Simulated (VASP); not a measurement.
# What goes wrong when the gap of ZnWO4 is computed with a bad input, part 2 of 2

Aim: see how common mistakes in a band-structure run show up, on ZnWO4. The starting structure is a measured crystal structure from the Crystallography Open Database. Cell and atoms stay as given unless a step says otherwise.

VASP 6.6.1.

Results so far: reference 2.753 eV; a cutoff far too low 2.531 eV.

## Step 4: Bands with one electron missing

Level of this step: LDA; plane waves and PAW (W, Zn, O) (VASP).

A slip made on purpose: one electron missing. Against step 2 the input has NELECT = 83 (also changed: NELM).

INCAR reads:

```
SYSTEM = ZnWO4
PREC = Accurate
ENCUT = 460
EDIFF = 1E-06
NELM = 60
ISMEAR = 0
SIGMA = 0.03
LREAL = .FALSE.
ALGO = Normal
GGA = CA
NBANDS = 70
LORBIT = 11
LWAVE = .FALSE.
LCHARG = .FALSE.
KPAR = 8
LASPH = .TRUE.
NELECT = 83
```

POSCAR reads:

```
ZnWO4
1.0
    4.6986000000      0.0000000000      0.0000000000
    0.0000000000      5.7293000000      0.0000000000
   -0.0529884090      0.0000000000      4.9364156144
W Zn O
2 2 8
Direct
    0.0000000000      0.8174200000      0.7500000000
    0.0000000000      0.1825800000      0.2500000000
    0.5000000000      0.3160000000      0.7500000000
    0.5000000000      0.6840000000      0.2500000000
    0.2565000000      0.6223000000      0.8996000000
    0.7435000000      0.6223000000      0.6004000000
    0.7435000000      0.3777000000      0.1004000000
    0.2565000000      0.3777000000      0.3996000000
    0.2169000000      0.8949000000      0.4363000000
    0.7831000000      0.8949000000      0.0637000000
    0.7831000000      0.1051000000      0.5637000000
    0.2169000000      0.1051000000      0.9363000000
```

KPOINTS reads:

```
Automatic mesh
0
Gamma
6 4 4
0 0 0
```

KPOINTS_OPT reads:

```
Line mode
8
Line-mode
Reciprocal
  0.00000000   0.00000000   0.00000000 GAMMA
  0.00000000   0.00000000   0.50000000 Y

  0.00000000   0.00000000   0.50000000 Y
 -0.49494908   0.00000000   0.50558178 H

 -0.49494908   0.00000000   0.50558178 H
 -0.50000000   0.00000000   0.50000000 C

 -0.50000000   0.00000000   0.50000000 C
 -0.50000000   0.50000000   0.50000000 E

 -0.50000000   0.50000000   0.50000000 E
 -0.50505092   0.50000000   0.49441822 M1

 -0.50505092   0.50000000   0.49441822 M1
 -0.50000000   0.50000000   0.00000000 A

 -0.50000000   0.50000000   0.00000000 A
 -0.50000000   0.00000000   0.00000000 X

 -0.50000000   0.00000000   0.00000000 X
 -0.50505092   0.00000000   0.49441822 H1

 -0.49494908   0.50000000   0.50558178 M
  0.00000000   0.50000000   0.50000000 D

  0.00000000   0.50000000   0.50000000 D
  0.00000000   0.50000000   0.00000000 Z

  0.00000000   0.00000000   0.50000000 Y
  0.00000000   0.50000000   0.50000000 D
```

Potentials, in the order of the species: W, Zn and O (LDA family, release 64).

The run is started by

```bash
$ mpirun -np 8 vasp_std
```

Output:

```text
[... set-up lines as in an earlier step ...]
 entering main loop
       N       E                     dE             d eps       ncg     rms          rms(c)
DAV:   1     0.809597105028E+03    0.80960E+03   -0.33948E+04  5888   0.126E+03
DAV:   2     0.698621664559E+01   -0.80261E+03   -0.71600E+03  6152   0.370E+02
DAV:   3    -0.116943839367E+03   -0.12393E+03   -0.11867E+03  6562   0.143E+02
DAV:   4    -0.121801880400E+03   -0.48580E+01   -0.48194E+01  6788   0.313E+01
DAV:   5    -0.121836910158E+03   -0.35030E-01   -0.35015E-01  6752   0.291E+00BRMIX: very serious problems
 the old and the new charge density differ
 old charge density:    84.00000 new   83.00000
BRMIX: very serious problems
 the old and the new charge density differ
 old charge density:    84.00000 new   83.00000
BRMIX: very serious problems
 the old and the new charge density differ
 old charge density:    84.00000 new   83.00000
BRMIX: very serious problems
 the old and the new charge density differ
 old charge density:    84.00000 new   83.00000
BRMIX: very serious problems
 the old and the new charge density differ
[...]
DAV:  16    -0.102717319153E+03    0.96449E-06   -0.20718E-06  4712   0.315E-02
   1 F= -.10271732E+03 E0= -.10271448E+03  d E =-.568032E-02
 Start KPOINTS_OPT (optional k-point list driver)
k-point batch [1-42\88]
       N       E                     dE             ncg
DAV:   1     0.214430015465E+05   -0.59862E+05     5902
DAV:   2    -0.100895123561E+05   -0.31533E+05     6096
DAV:   3    -0.149722890618E+05   -0.48828E+04     6608
DAV:   4    -0.151690859933E+05   -0.19680E+03     6836
DAV:   5    -0.151706712341E+05   -0.15852E+01     6762
DAV:   6    -0.151706901096E+05   -0.18876E-01     6678
DAV:   7    -0.151706904321E+05   -0.32247E-03     6858
DAV:   8    -0.151706904384E+05   -0.62693E-05     5326
DAV:   9    -0.151706904388E+05   -0.38141E-06     4730
[...]
k-point batch [85-88\88]
       N       E                     dE             ncg
DAV:   1     0.718987773716E+05   -0.54800E+04      560
DAV:   2     0.688759507033E+05   -0.30228E+04      584
DAV:   3     0.684225715244E+05   -0.45338E+03      632
DAV:   4     0.684051935810E+05   -0.17378E+02      648
DAV:   5     0.684050606678E+05   -0.13291E+00      634
DAV:   6     0.684050591188E+05   -0.15490E-02      652
DAV:   7     0.684050590922E+05   -0.26636E-04      650
DAV:   8     0.684050590917E+05   -0.52038E-06      516
```

Wall time 75 s (8 MPI ranks of AMD EPYC 9R14 (Zen 4), shared host); peak memory 4.1 GiB; 9.9 min of CPU time.

From OUTCAR (step 4):

```text
  Total      -16.9749504    -15.6886188    -15.6753381      0.0000000      0.0000000     -0.6275707
  in kB     -204.6620600   -189.1531324   -188.9930104      0.0000000      0.0000000     -7.5664379
  external PRESSURE =    -194.2694009 kB  Pullay stress =       0.0000000 kB

 POSITION                                       TOTAL-FORCE (eV/Angst)
 -----------------------------------------------------------------------------------
     -0.03974      4.68324      3.70231         0.000000     -0.145430      0.000000
     -0.01325      1.04606      1.23410         0.000000      0.145430     -0.000000
      2.30956      1.81046      3.70231         0.000000      0.244985      0.000000
      2.33605      3.91884      1.23410         0.000000     -0.244985     -0.000000
      1.15752      3.56534      4.44080         0.314725     -0.006181      0.268713
      3.46159      3.56534      2.96382        -0.314725     -0.006181     -0.268713
      3.48809      2.16396      0.49562        -0.314725      0.006181     -0.268713
      1.18402      2.16396      1.97259         0.314725      0.006181      0.268713
      0.99601      5.12715      2.15376        -0.164617      0.077259     -0.195344
      3.67610      5.12715      0.31445         0.164617      0.077259      0.195344
      3.64960      0.60215      2.78266         0.164617     -0.077259      0.195344
      0.96951      0.60215      4.62197        -0.164617     -0.077259     -0.195344
 -----------------------------------------------------------------------------------
    total drift:                                0.000000     -0.000000      0.000000

  FREE ENERGIE OF THE ION-ELECTRON SYSTEM (eV)
  ---------------------------------------------------
  free  energy   TOTEN  =      -102.7173191527 eV

  energy  without entropy=     -102.7116388300  energy(sigma->0) =     -102.71447899

[... 2 parts as in an earlier step ...]

[... 1 further part left out ...]
[key lines of the parts left out:]
E-fermi :   1.3019
```

With one electron missing there is no gap to read, since by its occupations the run counts as a metal (its levels may still leave one).

## Step 5: Bands with a fixed density without a density file

A slip made on purpose: a fixed density without a density file. Against step 2 the input has ICHARG = 11 (also changed: NELM).

INCAR, as its differences from that of step 4:

```diff
@@ -16,2 +16,2 @@
 LASPH = .TRUE.
-NELECT = 83
+ICHARG = 11
```

POSCAR is that of step 4.

KPOINTS is that of step 4.

KPOINTS_OPT is that of step 4.

The run is started by

```bash
$ mpirun -np 8 vasp_std
```

Output:

```text
[banner, memory and clock lines left out]
running    8 mpi-ranks, on    1 nodes
[...]
|                                                                             |
|           W    W    AA    RRRRR   N    N  II  N    N   GGGG   !!!           |
|           W    W   A  A   R    R  NN   N  II  NN   N  G    G  !!!           |
|           W    W  A    A  R    R  N N  N  II  N N  N  G       !!!           |
|           W WW W  AAAAAA  RRRRR   N  N N  II  N  N N  G  GGG   !            |
|           WW  WW  A    A  R   R   N   NN  II  N   NN  G    G                |
|           W    W  A    A  R    R  N    N  II  N    N   GGGG   !!!           |
|                                                                             |
|     For optimal performance we recommend to set                             |
|       NCORE = 2 up to number-of-cores-per-socket                            |
|     NCORE specifies how many cores store one orbital (NPAR=cpu/NCORE).      |
|     This setting can greatly improve the performance of VASP for DFT.       |
[...]
LDA part: xc-table for (Slater(with rela. corr.)+CA(PZ))
 , standard interpolation
 POSCAR, INCAR and KPOINTS ok, starting setup
[...]
WARNING: CHGCAR is incomplete
|                                                                             |
|     EEEEEEE  RRRRRR   RRRRRR   OOOOOOO  RRRRRR      ###     ###     ###     |
|     E        R     R  R     R  O     O  R     R     ###     ###     ###     |
|     E        R     R  R     R  O     O  R     R     ###     ###     ###     |
|     EEEEE    RRRRRR   RRRRRR   O     O  RRRRRR       #       #       #      |
|     E        R   R    R   R    O     O  R   R                               |
|     E        R    R   R    R   O     O  R    R      ###     ###     ###     |
|     EEEEEEE  R     R  R     R  OOOOOOO  R     R     ###     ###     ###     |
|                                                                             |
|     ERROR: charge density could not be read from file CHGCAR for            |
|     ICHARG>10                                                               |
|                                                                             |
|       ---->  I REFUSE TO CONTINUE WITH THIS SICK JOB ... BYE!!! <----       |
|                                                                             |

1
1
1
1
1
1
1
1
```

It took 6 s on 8 MPI ranks.

VASP stopped with this message: “ERROR: charge density could not be read from file CHGCAR for ICHARG>10”.

## Step 6: Bands with a k mesh far too coarse and no band path

A slip made on purpose: a k mesh far too coarse and no band path. Against step 2 the input has a 1×1×1 mesh and no band path (also changed: NELM, NBANDS, NCORE and KPAR).

INCAR, as its differences from that of step 5:

```diff
@@ -10,3 +10,3 @@
 GGA = CA
-NBANDS = 70
+NBANDS = 54
 LORBIT = 11
@@ -14,4 +14,3 @@
 LCHARG = .FALSE.
-KPAR = 8
+NCORE = 8
 LASPH = .TRUE.
-ICHARG = 11
```

POSCAR is that of step 5.

KPOINTS reads:

```
Automatic mesh
0
Gamma
1 1 1
0 0 0
```

The run is started by

```bash
$ mpirun -np 8 vasp_std
```

Output:

```text
[banner, memory and clock lines left out]
running    8 mpi-ranks, on    1 nodes
[...]
[... a notice as in an earlier step ...]

 LDA part: xc-table for (Slater(with rela. corr.)+CA(PZ))
 , standard interpolation
 POSCAR, INCAR and KPOINTS ok, starting setup
[...]
entering main loop
       N       E                     dE             d eps       ncg     rms          rms(c)
DAV:   1     0.864458697987E+03    0.86446E+03   -0.38459E+04   108   0.167E+03
DAV:   2     0.252233317630E+02   -0.83924E+03   -0.78440E+03   116   0.460E+02
DAV:   3    -0.114655950703E+03   -0.13988E+03   -0.13656E+03   122   0.185E+02
DAV:   4    -0.121035029125E+03   -0.63791E+01   -0.63182E+01   128   0.433E+01
[...]
DAV:  13    -0.101078316320E+03   -0.34597E-04   -0.39505E-04   160   0.177E-01    0.259E-02
DAV:  14    -0.101078304187E+03    0.12133E-04   -0.57359E-05   152   0.650E-02    0.154E-02
DAV:  15    -0.101078304122E+03    0.64597E-07   -0.47830E-06   112   0.220E-02
   1 F= -.10107830E+03 E0= -.10107830E+03  d E =-.919671E-12
```

The job ended after 2 s (8 MPI ranks; peak memory 0.71 GiB; 11 s of CPU time).

OUTCAR, selected parts (step 6):

```text
  Total      -11.0016187     -3.2872111     -9.2073616      0.0000000      0.0000000     -1.8086389
  in kB     -132.6433304    -39.6329518   -111.0104917      0.0000000      0.0000000    -21.8062348
  external PRESSURE =     -94.4289246 kB  Pullay stress =       0.0000000 kB

 POSITION                                       TOTAL-FORCE (eV/Angst)
 -----------------------------------------------------------------------------------
     -0.03974      4.68324      3.70231         0.000000     -0.123903     -0.000000
     -0.01325      1.04606      1.23410         0.000000      0.123903     -0.000000
      2.30956      1.81046      3.70231         0.000000      0.162666     -0.000000
      2.33605      3.91884      1.23410         0.000000     -0.162666     -0.000000
      1.15752      3.56534      4.44080        -0.390382      0.029881      0.413769
      3.46159      3.56534      2.96382         0.390382      0.029881     -0.413769
      3.48809      2.16396      0.49562         0.390382     -0.029881     -0.413769
      1.18402      2.16396      1.97259        -0.390382     -0.029881      0.413769
      0.99601      5.12715      2.15376        -0.411728     -0.202806     -0.241593
      3.67610      5.12715      0.31445         0.411728     -0.202806      0.241593
      3.64960      0.60215      2.78266         0.411728      0.202806      0.241593
      0.96951      0.60215      4.62197        -0.411728      0.202806     -0.241593
 -----------------------------------------------------------------------------------
    total drift:                                0.000000     -0.000000      0.000000

  FREE ENERGIE OF THE ION-ELECTRON SYSTEM (eV)
  ---------------------------------------------------
  free  energy   TOTEN  =      -101.0783041222 eV

  energy  without entropy=     -101.0783041222  energy(sigma->0) =     -101.07830412

[... 1 part as in an earlier step ...]

[... 2 further parts left out ...]
[key lines of the parts left out:]
E-fermi :   1.5947
```

With a k mesh far too coarse and no band path the gap is 3.458 eV, +0.706 eV from the reference, read on the mesh alone.

## Step 7: The runs compared

| run | ended | gap (eV) | change (eV) | core minutes |
| --- | --- | --- | --- | --- |
| reference | converged | 2.753 | - | 9.87 |
| a cutoff far too low | converged | 2.531 | -0.222 | 2.51 |
| one electron missing | converged | none | - | 10.0 |
| a fixed density without a density file | stopped by VASP | - | - | 0.8 |
| a k mesh far too coarse and no band path | converged | 3.458 | 0.706 | 0.267 |

Core minutes are wall time times ranks of the run shown, on a shared host.

## Step 8: Summary of results

```
reference gap                                     : 2.753 eV
gap with a cutoff far too low                     : 2.531 eV
gap with one electron missing                     : none to read from the occupations
gap with a k mesh far too coarse and no band path : 3.458 eV
run with a fixed density without a density file   : stopped by VASP
```

**Reading.** VASP stopped by itself in the run with a fixed density without a density file. Finished, but with signs in the output that stand out against the reference: a cutoff far too low, with the gap changed by -0.22 eV (signs: a stress of up to 292.3 GPa and forces of up to 0.92 eV/Å); one electron missing, with no gap to read, since by its occupations the run counts as a metal (its levels may still leave one) (signs: a warning on the charge density, a stress of up to 20.5 GPa and forces of up to 0.41 eV/Å); a k mesh far too coarse and no band path, with the gap changed by +0.71 eV (signs: a stress of up to 13.3 GPa and forces of up to 0.57 eV/Å). Further runs on this material are not shown.

[Lines on the potential files, build, host, timing and source positions are cut from VASP's logs without a mark.]

[Logs are printed without paths, hosts, clocks, repeated set-up lines and the standing remarks that a program may print on its own settings, such as how far it seeks lower states.]

[Hosts, paths, dates, database ids (printed as entryN), source tags and the programs' standing remarks are cut or masked in the printed files.]
